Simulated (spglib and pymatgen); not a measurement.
Simulated powder pattern, Fe Kα, λ = 1.93735 Å (kinematic, ideal powder, no thermal factors, no anomalous dispersion; the 14 strongest lines at most, above 1 %, up to 2θ = 90°):

```
2θ (°)  I/Imax (%)
------  ----------
29.33           39
31.24           44
37.44           43
38.19           14
38.71          100
39.73           54
41.64           24
44.15           34
46.81           16
48.59           13
50.65           26
64.81           14
69.42           17
75.37           22
```

Question: Which structure gives this pattern?
(A) Na, P6₃/mmc (No. 194), a = b = 3.7004 Å, c = 12.5373 Å, α = β = 90.00°, γ = 120.00°
(B) Na, I4/mmm (No. 139), a = b = 3.6718 Å, c = 5.4966 Å, α = β = γ = 90.00°
(C) Na, Pnma (No. 62), a = 8.0972 Å, b = 4.5287 Å, c = 8.6823 Å, α = β = γ = 90.00°

Answer: C, Na, Pnma (No. 62), a = 8.0972 Å, b = 4.5287 Å, c = 8.6823 Å, α = β = γ = 90.00°

Other candidates: Na, DFT-relaxed, Materials Project mp-974920; Na, DFT-relaxed, Materials Project mp-982370.

The structure is the DFT-relaxed one (GGA, GGA+U or r2SCAN) of Materials Project entry mp-1079952. Worked out with spglib and pymatgen to 0.01 Å.
